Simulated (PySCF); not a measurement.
Gas-phase reaction: 2 GeHCl + 4 GeH4 → 3 Ge2H6 + 2 Cl

Energies from PySCF, thermal terms from the rigid-rotor harmonic-oscillator model, ideal gas at 1 bar. † marks an energy on the PBE0/def2-TZVP geometry and frequencies; other levels use their own. CCSD(T) freezes the core. 6-31G* has spherical d functions here. Open shells (unrestricted): Cl (multiplicity 2, electronic degeneracy 6); the rest are closed-shell singlets. Spin-orbit splitting is ignored; it lowers the true energy and changes the entropy of Cl. B3LYP is the form with VWN-RPA correlation. Ge: all electrons, no relativistic terms. GeHCl: computed as isolated molecules; such fragments, hydroxides, amides, oligomers or adducts are transient or little studied in the gas. CCSD(T) isn't extrapolated to the basis-set limit; its ΔH°(298 K) is 212.7 kJ in def2-SVP and 218.6 kJ in def2-TZVPP. The harmonic model lacks anharmonicity and excited electronic states, which grow with temperature; levels with a mode under 35 cm⁻¹ are left out. Internal rotation in Ge2H6 is treated as a harmonic vibration of one conformer, which makes the entropy rough.

ΔH° and ΔS° at 298 K: B3LYP/6-31G* 278 kJ, -161 J/K; BLYP/def2-TZVP† 325 kJ, -162 J/K; CCSD(T)/def2-SVP† 213 kJ, -162 J/K.

Problem. With the heat capacities included, give log10 K (1 bar) at 800, 1000, 1400, 1800, 2500 K from B3LYP/6-31G*, BLYP/def2-TZVP†, CCSD(T)/def2-SVP†.

Solution. 
```csv
T (K),B3LYP/6-31G*,BLYP/def2-TZVP†,CCSD(T)/def2-SVP†
800,-25.9,-28.9,-21.6
1000,-21.9,-24.4,-18.5
1400,-17.2,-19.0,-14.8
1800,-14.5,-15.9,-12.6
2500,-11.6,-12.7,-10.3
```
